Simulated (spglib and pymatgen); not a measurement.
This cell was written in a non-standard basis with a shifted origin.

```
K(InGa)2
1.0
   -0.27464    -7.32442   -10.20629
   -5.84970    -1.87144     7.11020
    1.56706     8.47819     3.73375
Ga In K
4 4 2
Cartesian
 -5.42128  -7.47186  -1.84693
 -1.71290  -2.29704  -3.53516
 -1.68144   4.40678   4.23470
  0.45988   1.10341  -1.18728
 -1.41629   1.77169   3.16399
  0.43790   4.35910   2.31987
 -3.55761   5.07506   8.58596
 -3.27048  -0.81572   4.00810
  0.29434   7.30449   4.60880
 -3.41404   2.12967   6.29703
```

### Question
Reduce this cell to its standard setting and name the space group.

### Answer
Tetragonal, point group 4/mmm, Pearson symbol tI10; the primitive cell holds 5 atoms. Sites, in one of the equivalent choices of origin:

Space group I4/mmm (No. 139); a = b = 4.657 Å, c = 11.670 Å, α = β = γ = 90.00°

```
atom  site  symmetry       x       y       z
----  ----  --------  ------  ------  ------
K       2a     4/mmm  0.0000  0.0000  0.0000
In      4d      -4m2  0.0000  0.5000  0.2500
Ga      4e       4mm  0.0000  0.0000  0.3918
```

Coordinates from mp-1211922 of the Materials Project (computed, not measured). Analysis: spglib and pymatgen, 0.01 Å.
